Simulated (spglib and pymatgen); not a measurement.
Y$_{3}$Pd structure problem

Space group Pnma (No. 62); a = 7.081 Å, b = 9.876 Å, c = 6.465 Å, α = 90.00°, β = 90.00°, γ = 90.00°

| atom | site | symmetry | x | y | z |
|---|---|---|---|---|---|
| Y | 4c | .m. | 0.0303 | 0.7500 | 0.1385 |
| Y | 8d | 1 | 0.3245 | 0.0630 | 0.1774 |
| Pd | 4c | .m. | 0.1145 | 0.2500 | 0.4431 |

Which lines does a powder of this crystal give with neutron radiation (λ = 1.5401 Å)?

Simulated powder pattern, neutron, λ = 1.5401 Å (kinematic, ideal powder, no thermal factors, coherent scattering alone; the 30 strongest lines at most, above 1 %, up to 2θ = 90°):

```tsv
2θ (°)	I/Imax (%)	hkl
30.13	49	(211)
30.36	33	(102)
30.44	96	(031)
31.05	69	(220)
31.71	100	(112)
33.02	62	(131)
34.07	82	(221)
35.49	40	(122)
37.26	50	(230)
40.65	40	(301)
47.75	55	(123)
52.30	37	(133)
53.62	40	(401)
55.04	39	(251)
55.66	69	(332)+(341)
55.79	36	(060)
56.03	56	(152)
57.88	40	(303)
58.51	34	(104)
59.20	33	(430)
60.80	29	(252)
65.36	32	(153)
75.73	30	(522)
77.08	55	(334)
79.56	36	(035)
81.06	31	(461)+(414)
84.33	33	(281)
84.61	30	(363)
85.15	46	(164)+(182)
89.39	31	(631)
```

Coordinates from mp-1207777 of the Materials Project (computed, not measured). By spglib and pymatgen, symprec 0.01 Å.
